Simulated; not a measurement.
In doubt: one-shot GW on d or f shells is unsure, so the values of those runs are not to be relied on.

Consider the optical edge of NaSrCeSbO6 (F-43m).

```cif
data_structure
_symmetry_space_group_name_H-M 'P 1'
_symmetry_Int_Tables_number 1
_cell_length_a 5.9538
_cell_length_b 5.9538
_cell_length_c 5.9538
_cell_angle_alpha 60.000
_cell_angle_beta 60.000
_cell_angle_gamma 60.000
_cell_volume 149.23
loop_
_atom_site_label
_atom_site_type_symbol
_atom_site_fract_x
_atom_site_fract_y
_atom_site_fract_z
_atom_site_occupancy
Na1 Na 0.75000 0.75000 0.75000 1
Sr2 Sr 0.25000 0.25000 0.25000 1
Ce3 Ce 0.00000 0.00000 0.00000 1
Sb4 Sb 0.50000 0.50000 0.50000 1
O5 O 0.73749 0.26251 0.26251 1
O6 O 0.26251 0.73749 0.73749 1
O7 O 0.73749 0.73749 0.26251 1
O8 O 0.26251 0.26251 0.73749 1
O9 O 0.26251 0.73749 0.26251 1
O10 O 0.73749 0.26251 0.73749 1
```

The cell and positions are those that the Materials Project relaxed with its own functionals (PBE, PBE+U or r2SCAN), kept fixed. Spin-orbit coupling is left out unless a run names it.

A Bethe-Salpeter run (PBE orbitals; 4×4×4 mesh, bands v17 to c7, scissors 2.595 eV, screening to 150 eV, broadening 0.15 eV) has a direct gap of 4.59 eV among its transition levels and RPA ε∞ of 4.41.

Q: Predict the lowest singlet and triplet excitons.

The lowest singlet lies at 3.618 eV, 0.974 eV below the direct gap of 4.593 eV; it is dark (under 2 % of the strongest listed), and the first strong state is at 4.003 eV. The lowest triplet lies 5 meV below the lowest singlet, which need not be its partner. Averaged over the axes and within the window, the tallest peak of ε₂ lies at 6.8 eV without the electron-hole interaction and at 5.7 eV with it (not always the same feature), and its height goes from 3.5 to 4.0; the share of the area under ε₂ that lies below the direct gap goes from 2 % (broadening alone) to 15 %. One cell of this mesh carries a screened Coulomb term of about 0.44 eV (Madelung constant of a cube times e² over ε∞ and the supercell's size), and the binding is 2.2 times that, so the term does not set it; only a second mesh can show it settled.

Limits: static screening, a rigid shift from a G0W0 run not at the basis limit; f levels unsure; no spin polarisation; f levels unsure; no spin-orbit coupling.

Cost of the run (G0W0 and BSE, PBE, NaSrCeSbO6, 10 atoms, k-mesh 4×4×4, cutoff 420 eV, 242 empty bands, screening cutoff 150 eV, plasmon pole): 30 s of wall time on 1 × NVIDIA H100 80GB HBM3 (shared by up to 6 runs) with 2 threads of AMD EPYC 7R13 (Zen 3), shared host.

[Paths, hosts, dates, memory and timing lines, banners, echoed tables and standing remarks are left out of the program output.]

[Logs are printed without paths, hosts, clocks, repeated set-up lines and the standing remarks that a program may print on its own settings, such as how far it seeks lower states.]

[Runs of the session that timed out or met a known fault of the program may be left out.]

[Cells called generated may have been cut or substituted from an entry of the Crystallography Open Database or the Materials Project.]

[Hosts, paths, dates, database ids (printed as entryN), source tags and the programs' standing remarks are cut or masked in the printed files.]
